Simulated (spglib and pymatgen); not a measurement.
## Cr2FeS4 in Fd-3m

```cif
data_Cr16Fe8S32
_chemical_formula_sum 'Cr16 Fe8 S32'
_space_group_name_H-M_alt 'Fd-3m :1'
_space_group_IT_number 227
_space_group_name_Hall 'F 4d 2 3 -1d'
_cell_length_a 10.01023
_cell_length_b 10.01023
_cell_length_c 10.01023
_cell_angle_alpha 90.000
_cell_angle_beta 90.000
_cell_angle_gamma 90.000
loop_
_atom_site_label
_atom_site_type_symbol
_atom_site_symmetry_multiplicity
_atom_site_Wyckoff_symbol
_atom_site_fract_x
_atom_site_fract_y
_atom_site_fract_z
_atom_site_occupancy
Cr1 Cr 16 d 0.62500 0.62500 0.62500 1
Fe1 Fe 8 a 0.00000 0.00000 0.00000 1
S1 S 32 e 0.38342 0.38342 0.38342 1
```

Q: Decompose the zone-centre vibrations into irreducible representations and say which are IR or Raman active.

A: Point group m-3m, 14 atoms in the primitive cell, 42 modes. Γ = A1g + Eg + T1g + 3T2g + 2A2u + 2Eu + 5T1u + 2T2u. Acoustic: T1u. IR active: 4T1u. Raman active: A1g + Eg + 3T2g. Silent: T1g + 2A2u + 2Eu + 2T2u. (Labels as in phonopy's character tables, standard setting.)

Q: Which tensor components does the point group allow?

A: 
| Item | Value |
|---|---|
| Point group | m-3m |
| Centre of inversion | yes |
| Chiral (Sohncke) group | no |
| Spontaneous polarisation | forbidden |
| Dielectric tensor | 1 independent; non-zero ε11, ε22, ε33 |
| Piezoelectric tensor | all zero |
| Elastic tensor | 3 independent; non-zero C11, C12, C13, C22, C23, C33, C44, C55, C66 |

(Cartesian frame: a along x, b in the xy plane; Voigt indices.)

Structure: Materials Project mp-21019, relaxed with DFT. Worked out with spglib and pymatgen to 0.01 Å.
